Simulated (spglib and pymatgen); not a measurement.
Here is the system:

```
Li4CoTeO6
1.0
    2.63161    -4.51490     0.00000
    2.63161     4.51490     0.00000
   -1.84183     0.00000     4.89231
Li Co Te O
4 1 1 6
Direct
  0.17125   0.82875   0.50000
  0.83021   0.16979   0.50000
  0.49840   0.50160   0.50000
  0.33394   0.66606   0.00000
  0.66566   0.33434   0.00000
  0.99977   0.00023   0.00000
  0.38851   0.08355   0.23381
  0.91645   0.61149   0.76619
  0.06905   0.38031   0.23576
  0.61969   0.93095   0.76424
  0.23236   0.22530   0.77588
  0.77470   0.76764   0.22412
```

**Question.** What is the symmetry of this crystal? Give space group, standard cell and sites.

**Answer.** Monoclinic, point group 2, Pearson symbol mS24; the primitive cell holds 12 atoms. Sites, in one of the equivalent choices of origin:

Space group C2 (No. 5); a = 5.263 Å, b = 9.030 Å, c = 5.228 Å, α = 90.00°, β = 110.63°, γ = 90.00°

```csv
atom,site,symmetry,x,y,z
Li,2b,2,0.5000,0.3287,0.5000
Li,2b,2,0.5000,0.6698,0.5000
Li,2b,2,0.5000,0.0016,0.5000
Li,2a,2,0.0000,0.6661,0.0000
Co,2a,2,0.0000,0.3343,0.0000
Te,2a,2,0.0000,0.0002,0.0000
O,4c,1,0.2360,0.8475,0.2338
O,4c,1,0.2247,0.1556,0.2358
O,4c,1,0.2712,0.4965,0.2241
```

Coordinates from mp-1222462 of the Materials Project (computed, not measured). By spglib and pymatgen, symprec 0.01 Å.
